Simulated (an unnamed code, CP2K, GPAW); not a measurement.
# ZrAg₂ (P1, 3 atoms in the cell) computed with different codes at matched settings

Self-consistent single point, at a second geometry (lattice scaled by 0.98). First geometry:

```
CELL_PARAMETERS angstrom
     -1.77167     1.77167     4.50492
      1.77167    -1.77167     4.50492
      1.77167     1.77167    -4.50492
ATOMIC_POSITIONS crystal
  Zr 0.97749 0.00404 0.98575
  Ag 0.67310 0.67608 0.01314
  Ag 0.34941 0.31988 0.00111
```

Shared settings, as the unnamed code writes them: kpoints.mp_grid.grid = 6 6 7; scf.occupations.method = gaussian; scf.occupations.width = 0.1 eV. Potentials and cutoffs stand in the table.

| code | model | ΔF from the first geometry (meV/atom) | pressure (GPa) | largest force (eV/Å) | cutoff |
|---|---|---|---|---|---|
| unnamed code | LDA (PW92), PAW files made with PBE | -21.6 | 0.85 | 0.897 | 420 eV |
| GPAW | LDA (Perdew-Wang 92), GPAW PAW datasets LDA (gpaw-data 1.0.1) | -24.0 | 0.42 | 0.875 | 600 eV |
| CP2K | LDA (Pade form), GPW, DZVP-MOLOPT-SR-GTH basis, GTH-PADE potentials (GTH_POTENTIALS) | -15.5 | 1.87 | 0.899 | grid 500 Ry |

Size of the force on each atom (eV/Å): Sizes of forces hide their directions.

| code | Zr1 | Ag2 | Ag3 |
|---|---|---|---|
| unnamed code | 0.715 | 0.449 | 0.897 |
| GPAW | 0.696 | 0.436 | 0.875 |
| CP2K | 0.729 | 0.435 | 0.899 |

The spread over the programs that give each value: ΔF from the first geometry within 8.5 meV/atom; pressure within 1.45 GPa; largest force within 0.024 eV/Å.

CP2K uses small atom-centred bases, whose incompleteness enters pressures, forces and empty levels differently from a plane-wave cutoff. The unnamed code's pressure is given at a fixed set of plane waves, as the other plane-wave codes print theirs; with its correction for the finite basis it is 0.89 GPa. In the pressure, CP2K (by 1.23) lies more than 1 GPa from the median of the plane-wave programs.

The starting cell comes from a database of computed structures (which also holds hypothetical and non-ambient phases and stackings), without a prior relaxation at this level. Its atoms were displaced at random from the sites of space group no. 139. For this run, on top of that: lattice scaled by 0.98.

Keys are those of the unnamed code.
